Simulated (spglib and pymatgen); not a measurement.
Space group R-3m, hexagonal axes (No. 166); a = 2.9164 Å, b = 2.9164 Å, c = 15.0354 Å, α = 90.00°, β = 90.00°, γ = 120.00°

| atom | site | symmetry | x | y | z |
|---|---|---|---|---|---|
| Li | 3b | -3m | 0.0000 | 0.0000 | 0.5000 |
| Ti | 3a | -3m | 0.0000 | 0.0000 | 0.0000 |
| O | 6c | 3m | 0.0000 | 0.0000 | 0.2540 |

**Question.** Which lines does a powder of this crystal give with neutron radiation (λ = 1.5401 Å)?

**Answer.** Simulated powder pattern, neutron, λ = 1.5401 Å (kinematic, ideal powder, no thermal factors, coherent scattering alone; the 30 strongest lines at most, above 1 %, up to 2θ = 90°):

```json
[
 {"2θ (°)": "35.79", "I/Imax (%)": "36", "hkl": "(0006)"},
 {"2θ (°)": "36.02", "I/Imax (%)": "1.3", "hkl": "(1 0 -1 1)"},
 {"2θ (°)": "37.52", "I/Imax (%)": "100", "hkl": "(0 1 -1 2)"},
 {"2θ (°)": "43.10", "I/Imax (%)": "10", "hkl": "(1 0 -1 4)"},
 {"2θ (°)": "46.93", "I/Imax (%)": "2.1", "hkl": "(0 1 -1 5)"},
 {"2θ (°)": "54.90", "I/Imax (%)": "1.0", "hkl": "(0009)"},
 {"2θ (°)": "61.42", "I/Imax (%)": "5.5", "hkl": "(0 1 -1 8)"},
 {"2θ (°)": "63.75", "I/Imax (%)": "5.7", "hkl": "(1 1 -2 0)"},
 {"2θ (°)": "73.17", "I/Imax (%)": "33", "hkl": "(1 0 -1 10)"},
 {"2θ (°)": "75.32", "I/Imax (%)": "65", "hkl": "(1 1 -2 6)"},
 {"2θ (°)": "75.84", "I/Imax (%)": "1.3", "hkl": "(0 0 0 12)"},
 {"2θ (°)": "76.39", "I/Imax (%)": "33", "hkl": "(2 0 -2 2)"},
 {"2θ (°)": "80.07", "I/Imax (%)": "4.2", "hkl": "(0 2 -2 4)"},
 {"2θ (°)": "89.01", "I/Imax (%)": "3.4", "hkl": "(1 1 -2 9)"}
]
```

Coordinates from mp-25417 of the Materials Project (computed, not measured). Worked out with spglib and pymatgen to 0.01 Å.
